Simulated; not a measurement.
## A self-consistent single point of a (001) slab of CdTe (cut from a parent of space group no. 216; 4 atoms in the cell) with the program

Level of theory: PBE, PAW files (plane waves).

Input as run:

Input for the program:
```yaml
# CdTe
crystal:
  lattice:
    - [4.69220600, 0.00000000, 0.00000000]
    - [-4.69220600, 4.69220600, 0.00000000]
    - [0.00000000, 0.00000000, 14.92320000]
  atoms:
    - { symbol: Cd, position: [0.00000000, 0.00000000, 0.66495100] }
    - { symbol: Cd, position: [1.00000000, 0.50000000, 0.44501800] }
    - { symbol: Te, position: [0.50000000, 0.50000000, 0.55498200] }
    - { symbol: Te, position: [0.50000000, 0.00000000, 0.33504900] }
basis:
  ecutwfc: 30.9 Ry
kpoints:
  mp_grid:
    grid: [10, 10, 1]
hamiltonian:
  xc: pbe
  pseudopotentials:
    paw: { folder: ./paw }
    kind: paw
efield:
  axis: 3
  dipole_correction: true
scf:
  occupations:
    method: fermi_dirac
    width: 0.0073 Ry
output:
  forces: true
  eigenvalues: true
```

Output (repeated stretches shortened):

```
WARN dft: RAYON_NUM_THREADS=1 ignored (pool sized by the plan → 1); use --threads N
Pseudopotentials: kind: paw
Pseudopotential: Cd, paw, valence charge 20
Pseudopotential: Te, paw, valence charge 16
Crystal: 4 atoms, lattice volume = 328.561 Å³
Basis set: ecut = 420.4159175005146 eV, 6401 PW (Γ), exchange–correlation on 64×90×200 points (8 copies of the dense FFT grid, shifted against one another)
Bands: 44, of which v1, the nominal top of the filled ones, is band 36 counted from 1 (35 counted from 0)
Symmetry: 4 space group operations
Space group: Pmm2 (ITA 25), of the structure as read, at distance tolerance 6.9e-5 Å
k-points: 36 of 100
Initial density: superposition of atomic densities (neutral atoms: chi_scale 0, normalization atom)
Initial wavefunctions: pseudopotential atomic-orbital guess
Eigensolver: davidson
Functional: x = pbe(κ = 0.804, μ = 0.2195149727645171), c = pbe(β = 0.06672455060314922)
SCF iter   1: F=—  HF=-30470.209856 eV  |F-HF|=—  |Δ(HF+E_count)|=         —  Δρ=1.88e-2  dr2=9.45e0  ethr=3.10e-3  p=0.000 e·Å  D=9.79e-6 V/Å  ΔV_dip=-0.00 eV  dr2_dipole=5.79e0  V_vac-E_F(+/−)=4.94/4.94 eV  ⟨swp⟩=11.7  Hψ=7797  notcnv=0  defer=9
all-band conjugate gradients solve this SCF's bands
efield: sawtooth ramp at fractional position 0.9500 (placed from the atoms, in the widest stretch of the axis that holds none …
preconditioner: auto → Resta (q_TF=auto, 2.118 Å⁻¹)
SCF iter   2: F=—  HF=-30478.012307 eV  |F-HF|=—  |Δ(HF+E_count)|=    7.80e0  Δρ=4.49e-2  dr2=1.35e2  ethr=3.10e-3  p=1.056 e·Å  D=5.82e-1 V/Å  ΔV_dip=-8.68 eV  dr2_dipole=1.14e2  V_vac-E_F(+/−)=-0.78/7.90 eV  ⟨swp⟩=6.4  Hψ=3469  notcnv=0  defer=59  recentre
   [... lines left out ...]
SCF iter  14: F=-30468.705092 eV  HF=-30468.705092 eV  |F-HF|=7.66e-8  |Δ(HF+E_count)|=   1.13e-8  Δρ=1.44e-6  dr2=4.27e-8  ethr=1.39e-10  p=0.259 e·Å  D=1.43e-1 V/Å  ΔV_dip=-2.13 eV  dr2_dipole=4.40e-8  V_vac-E_F(+/−)=3.58/5.71 eV  ⟨swp⟩=15.1  [...]
WARN: efield: at this solve's end the planar-averaged density reaches 2.33e-4 e/Å³ inside the ramp window [0.8830, 0.1170] (bound 1e-5 e/Å³) …
SCF 1 converged in 14 iterations: F = -30468.705092 eV  dr2 = 4.27e-8
SCF converged after 14 iterations
Free energy (F): -30468.705092 eV
Harris-Foulkes:  -30468.705092 eV  (|F-HF|=7.66e-8)
Internal energy: -30468.583580 eV  (E = F + TS)
E sigma→0 (E₀):  -30468.644336 eV
Entropy (-TS):   -0.121512 eV (-30.378 meV/atom)
Fermi energy:    0.538954 eV
Dipole field:    D = 0.143003 V/Å  (p = 0.259656 e·Å, saw-weighted, corrected)
Work function:   Φ+ = withheld (plateau slope 2.1e-2 eV/Å)   Φ− = withheld (plateau slope 1.0e-2 eV/Å)
Levels:          The Fermi level and band energies are counted from a zero that moves with the ramp; work functions are not
Vacuum region:   at the solve's end the planar-averaged density reaches 2.33e-4 e/Å³ inside the ramp window [0.8830, 0.1170] (bound 1e-5 e/Å³)
--- Per-component energies (eV) ---
  E_band       = -2097.316181
  E_kinetic    = 1222.227889
  E_local      = -29245.064431  (includes V_loc(G=0)·N_el)
  E_nonlocal   = 370.272276
  E_hartree    = 14027.153734
  E_xc         = -554.565975
  E_vxc        = -591.038655  (∫ρ·V_xc dr)
  E_paw        = -17540.916319  (= ΣΔE_a)
  E_vpaw       = -1907.117457  (= ΣTr[D̂ρ^β])
  E_aug_tail   = 0.000860  (compensation charges beyond the density's cutoff)
  E_efield     = 0.018566  (sawtooth field / dipole correction)
  E_vefield    = -0.901589  (∫n·V_field dr)
  E_ewald      = 1252.289821
  E_smearing   = -0.121512  (= −TS)
  E_closure    = 0.000000  (closes the sum)
  Σ components = -30468.705092   (vs F -30468.705092, Δ=0.00e0)
--- Forces (eV/Å), atoms counted from 1 ---
  atom   1  Cd     0.00000000     0.00000000    -0.32833291
  atom   2  Cd     0.00000000     0.00000000    -0.84183369
  atom   3  Te     0.00000000     0.00000000     0.67964159
  atom   4  Te     0.00000000     0.00000000     0.48999607
  max |Σ_I F_I| component: 5.29e-4 eV/Å
--- Band table (eV; the first three rows and the last of 36) ---
  k-point 0: bands = ["-102.3936", "-101.6559", "-63.4844", "-63.4515", "-63.4071", "-62.7414", "-62.7179", "-62.6689", "-36.3780", "-36.3768", "-36.3404", "-36.3052", "-36.3044", "-35.2326", "-35.2281", "-35.1963", "-35.1832", "-35.1723", [...]
  k-point 1: bands = ["-102.3936", "-101.6559", "-63.4844", "-63.4515", "-63.4071", "-62.7414", "-62.7179", "-62.6689", "-36.3780", "-36.3769", "-36.3404", "-36.3052", "-36.3044", "-35.2326", "-35.2281", "-35.1963", "-35.1832", "-35.1723", [...]
  k-point 2: bands = ["-102.3936", "-101.6559", "-63.4844", "-63.4515", "-63.4071", "-62.7414", "-62.7179", "-62.6689", "-36.3779", "-36.3769", "-36.3404", "-36.3052", "-36.3043", "-35.2325", "-35.2281", "-35.1963", "-35.1833", "-35.1722", [...]
  k-point 35: bands = ["-102.3936", "-101.6559", "-63.4844", "-63.4515", "-63.4071", "-62.7414", "-62.7179", "-62.6689", "-36.3780", "-36.3768", "-36.3405", "-36.3053", "-36.3040", "-35.2323", "-35.2281", "-35.1964", "-35.1832", "-35.1722", [...]
```

The run converged in 14 iterations.

The starting cell comes from a database of computed structures (which also holds hypothetical and non-ambient phases and stackings), without a prior relaxation at this level. The slab is cut from that crystal, and its faces are unrelaxed. Its lattice was rescaled in the plane by a random factor within 2.5 % of one. Spin-orbit coupling is off. Spin polarisation is off, though cut faces can carry moments; the slab shows no gap.
